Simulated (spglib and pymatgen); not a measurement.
TmZn in Pm-3m

```cif
data_TmZn
_chemical_formula_sum 'Tm1 Zn1'
_space_group_name_H-M_alt 'Pm-3m'
_space_group_IT_number 221
_space_group_name_Hall '-P 4 2 3'
_cell_length_a 3.49373
_cell_length_b 3.49373
_cell_length_c 3.49373
_cell_angle_alpha 90.000
_cell_angle_beta 90.000
_cell_angle_gamma 90.000
loop_
_atom_site_label
_atom_site_type_symbol
_atom_site_symmetry_multiplicity
_atom_site_Wyckoff_symbol
_atom_site_fract_x
_atom_site_fract_y
_atom_site_fract_z
_atom_site_occupancy
Tm1 Tm 1 a 0.00000 0.00000 0.00000 1
Zn1 Zn 1 b 0.50000 0.50000 0.50000 1
```

Problem. Decompose the zone-centre vibrations into irreducible representations and say which are IR or Raman active.

Solution. Point group m-3m, 2 atoms in the primitive cell, 6 modes. Γ = 2T1u. Acoustic: T1u. IR active: T1u. Raman active: none. Silent: none. (Labels as in phonopy's character tables, standard setting.)

Coordinates from mp-2316 of the Materials Project (computed, not measured). Analysis: spglib and pymatgen, 0.01 Å.
